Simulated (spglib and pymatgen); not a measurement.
```cif
data_Fe4Mo6Na2O24
_chemical_formula_sum 'Na2 Fe4 Mo6 O24'
_space_group_name_H-M_alt 'P-1'
_space_group_IT_number 2
_space_group_name_Hall '-P 1'
_cell_length_a 7.06529
_cell_length_b 7.06702
_cell_length_c 11.35537
_cell_angle_alpha 80.047
_cell_angle_beta 84.032
_cell_angle_gamma 80.887
loop_
_atom_site_label
_atom_site_type_symbol
_atom_site_symmetry_multiplicity
_atom_site_Wyckoff_symbol
_atom_site_fract_x
_atom_site_fract_y
_atom_site_fract_z
_atom_site_occupancy
Na1 Na 2 i 0.14520 0.40840 0.17440 1
Fe1 Fe 2 i 0.81370 0.16920 0.50950 1
Fe2 Fe 2 i 0.22830 0.22160 0.88430 1
Mo1 Mo 2 i 0.27400 0.29530 0.54700 1
Mo2 Mo 2 i 0.70450 0.28590 0.18860 1
Mo3 Mo 2 i 0.24150 0.90050 0.14690 1
O1 O 2 i 0.20800 0.53650 0.47210 1
O2 O 2 i 0.12460 0.13260 0.50500 1
O3 O 2 i 0.51550 0.21100 0.50500 1
O4 O 2 i 0.18860 0.14800 0.06720 1
O5 O 2 i 0.45850 0.34490 0.22820 1
O6 O 2 i 0.24850 0.29200 0.70800 1
O7 O 2 i 0.83700 0.23740 0.31830 1
O8 O 2 i 0.48340 0.79490 0.10820 1
O9 O 2 i 0.79900 0.49480 0.09400 1
O10 O 2 i 0.22070 0.91880 0.30030 1
O11 O 2 i 0.74400 0.06800 0.11710 1
O12 O 2 i 0.06760 0.74700 0.12590 1
```

Task: List the strongest reflections for Cu Kα radiation (λ = 1.54184 Å).

Result: Simulated powder pattern, Cu Kα, λ = 1.54184 Å (kinematic, ideal powder, no thermal factors, no anomalous dispersion; the 30 strongest lines at most, above 1 %, up to 2θ = 90°):

```
2θ (°)  d (Å)  I/Imax (%)             hkl
------  -----  ----------  --------------
12.85   6.889          11           (010)
13.99   6.328         9.1           (011)
14.47   6.121         9.8           (101)
15.54   5.702         9.5        (-1 0 1)
19.85   4.473         9.3        (1 1 -1)
20.94   4.242          15           (112)
21.38   4.156          31        (1 -1 1)
23.94   3.717         100           (003)
24.49   3.635          26        (-1 1 2)
25.35   3.513          14           (013)
25.62   3.477          91           (200)
25.83   3.449          22           (021)
25.87   3.444          33           (020)
26.69   3.340          11           (113)
26.85   3.320          30           (121)
26.99   3.303          16           (211)
27.19   3.279          18           (120)
29.06   3.073          23        (0 -1 3)
29.29   3.049         8.1           (212)
30.81   2.902          16        (-1 2 1)
32.66   2.742          11        (0 -2 2)
32.84   2.728         8.1           (123)
33.89   2.645          14           (203)
36.76   2.445          15        (-2 0 3)
46.41   1.957         9.4        (-3 1 2)
52.00   1.759          20           (141)
52.03   1.758         9.8  (411)+(-2 3 2)
53.05   1.726          12  (0 -1 6)+(412)
56.36   1.632         8.0        (-1 4 1)
58.63   1.575         8.1        (1 4 -2)
```

Structure: Materials Project mp-555752, relaxed with DFT. By spglib and pymatgen, symprec 0.01 Å.
